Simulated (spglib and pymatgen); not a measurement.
Simulated powder pattern, Fe Kα, λ = 1.93735 Å (kinematic, ideal powder, no thermal factors, no anomalous dispersion; the 14 strongest lines at most, above 1 %, up to 2θ = 90°):

```
2θ (°)  I/Imax (%)
------  ----------
18.13           18
29.54          100
32.70           52
32.92           20
37.84           21
44.48           20
47.09           36
51.01           11
53.23          9.2
61.44           11
61.79           18
62.06           15
63.50           14
66.90          9.9
```

Q: Pick the candidate that matches the pattern.
(A) Ba7(ClF6)2, P-6 (No. 174), a = b = 10.6844 Å, c = 4.1829 Å, α = β = 90.00°, γ = 120.00°
(B) BaAlF5, P2₁2₁2₁ (No. 19), a = 4.8748 Å, b = 5.6262 Å, c = 13.7283 Å, α = β = γ = 90.00°
(C) Ba(BrF4)2, I-4 (No. 82), a = b = 9.6693 Å, c = 7.9628 Å, α = β = γ = 90.00°
(D) BaCrF5, P2₁2₁2₁ (No. 19), a = 4.8968 Å, b = 5.7157 Å, c = 13.9632 Å, α = β = γ = 90.00°

A: C, Ba(BrF4)2, I-4 (No. 82), a = b = 9.6693 Å, c = 7.9628 Å, α = β = γ = 90.00°

Other candidates: Ba7(ClF6)2, DFT-relaxed, Materials Project mp-23547; BaCrF5, DFT-relaxed, Materials Project mp-541031; BaAlF5, DFT-relaxed, Materials Project mp-4376.

The structure is the DFT-relaxed one (GGA, GGA+U or r2SCAN) of Materials Project entry mp-1190125. Worked out with spglib and pymatgen to 0.01 Å.
